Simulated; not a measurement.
Caution, from a PySCF single point (PBE0-D3(BJ)/def2-TZVPD) at this geometry: the highest occupied level lies above zero, so the state may not be bound. This singlet lies 1.13 eV below the relaxed triplet at the level B3LYP/aug-cc-pVTZ // PBE0-D3(BJ)/def2-TZVPD (unnamed code).

Species: C₂H₃AlF, SMILES `C=[CH][Al-][F]` (lower singlet; C–C–Al–F torsion 180°) (charge -1, multiplicity 1).

Question: Give a relaxed geometry from PBE0-D3(BJ)/def2-TZVPD run with the unnamed code.

Answer: Several could match; the one computed here: the end point of this relaxation, one of several conformers (outside a Z-matrix the atoms follow the SMILES, hydrogens last).
Z-matrix (Å, degrees):
```
C
C 1 1.3367
H 2 1.0936 1 120.49
H 2 1.0940 3 114.83 1 -180.00
H 1 1.0988 2 115.55 3 180.00
Al 1 2.0557 5 123.09 2 179.98
F 6 1.7318 1 99.04 5 -0.13
```
